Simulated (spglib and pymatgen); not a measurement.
Space group R-3m, hexagonal axes (No. 166); a = 5.2892 Å, b = 5.2892 Å, c = 12.8922 Å, α = 90.00°, β = 90.00°, γ = 120.00°

```csv
atom,site,symmetry,x,y,z
Ce,6c,3m,0.0000,0.0000,0.3829
Al,3a,-3m,0.0000,0.0000,0.0000
Fe,9d,.2/m,0.5000,0.5000,0.5000
```

In the conventional cell, repeated periodically, the Ce atom at (0.0000, 0.0000, 0.3829) of the first cell is removed; no atom relaxes.

What space group results, and how do the sites split?

Trigonal, point group 3m (order 6, from 12), Pearson symbol hP17. Sites in one of the equivalent settings:

Space group P3m1 (No. 156); a = 5.289 Å, b = 5.289 Å, c = 12.892 Å, α = 90.00°, β = 90.00°, γ = 120.00°

```tsv
atom	site	symmetry	x	y	z
Ce	1b	3m.	0.3333	0.6667	0.2838
Ce	1b	3m.	0.3333	0.6667	0.0496
Al	1a	3m.	0.0000	0.0000	0.0000
Fe	3d	.m.	0.3333	0.1667	0.1667
Fe	3d	.m.	0.1667	0.8333	0.8333
Ce	1a	3m.	0.0000	0.0000	0.6171
Al	1c	3m.	0.6667	0.3333	0.3333
Fe	3d	.m.	0.5000	0.5000	0.5000
Ce	1c	3m.	0.6667	0.3333	0.9504
Ce	1c	3m.	0.6667	0.3333	0.7162
Al	1b	3m.	0.3333	0.6667	0.6667
```

Structure: Materials Project mp-1226839, relaxed with DFT. Analysis: spglib and pymatgen, 0.01 Å.
